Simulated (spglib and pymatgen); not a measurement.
Space group I-42m (No. 121); a = b = 6.2000 Å, c = 11.9719 Å, α = β = γ = 90.00°

| atom | site | symmetry | x | y | z |
|---|---|---|---|---|---|
| Si | 2b | -42m | 0.0000 | 0.0000 | 0.5000 |
| Cu | 4d | -4.. | 0.0000 | 0.5000 | 0.2500 |
| Hg | 2a | -42m | 0.0000 | 0.0000 | 0.0000 |
| Te | 8i | ..m | 0.2286 | 0.2286 | 0.3645 |

Question: Expand the sites to the full conventional cell.

Answer: 16 atoms, in fractional coordinates:

| atom | x | y | z |
|---|---|---|---|
| Si | 0.0000 | 0.0000 | 0.5000 |
| Si | 0.5000 | 0.5000 | 0.0000 |
| Cu | 0.0000 | 0.5000 | 0.2500 |
| Cu | 0.0000 | 0.5000 | 0.7500 |
| Cu | 0.5000 | 0.0000 | 0.2500 |
| Cu | 0.5000 | 0.0000 | 0.7500 |
| Hg | 0.0000 | 0.0000 | 0.0000 |
| Hg | 0.5000 | 0.5000 | 0.5000 |
| Te | 0.2286 | 0.2286 | 0.3645 |
| Te | 0.2286 | 0.7714 | 0.6355 |
| Te | 0.2714 | 0.2714 | 0.8645 |
| Te | 0.2714 | 0.7286 | 0.1355 |
| Te | 0.7286 | 0.2714 | 0.1355 |
| Te | 0.7286 | 0.7286 | 0.8645 |
| Te | 0.7714 | 0.2286 | 0.6355 |
| Te | 0.7714 | 0.7714 | 0.3645 |

The structure is the DFT-relaxed one (GGA, GGA+U or r2SCAN) of Materials Project entry mp-1080131. Worked out with spglib and pymatgen to 0.01 Å.
